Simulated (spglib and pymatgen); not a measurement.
# RbTe: a form to analyse

```
CELL_PARAMETERS angstrom
      9.98961     0.00000     0.00000
     -4.99480     8.65126     0.00000
      0.00000     0.00000     6.72769
ATOMIC_POSITIONS crystal
  Rb 0.65231 0.00000 0.00000
  Rb 0.34769 0.34769 0.00000
  Rb 0.00000 0.65231 0.00000
  Rb 0.31734 0.00000 0.50000
  Rb 0.68266 0.68266 0.50000
  Rb 0.00000 0.31734 0.50000
  Te 0.00000 0.00000 0.20780
  Te 0.00000 0.00000 0.79220
  Te 0.33333 0.66667 0.29136
  Te 0.33333 0.66667 0.70864
  Te 0.66667 0.33333 0.29136
  Te 0.66667 0.33333 0.70864
```

Task: Give the reciprocal lattice vectors (with 2π) and the volume of the Brillouin zone.

Result: rows in 1/Å:
```
0.6290  0.3631  0.0000
0.0000  0.7263  0.0000
0.0000  0.0000  0.9339
```

Zone volume 0.4266 Å⁻³.

Task: Reduce the Γ-centred 3×3×4 Monkhorst–Pack mesh by symmetry and time reversal: how many points are left?

Result: 9 of 36.

The structure is the DFT-relaxed one (GGA, GGA+U or r2SCAN) of Materials Project entry mp-9064. By spglib and pymatgen, symprec 0.01 Å.
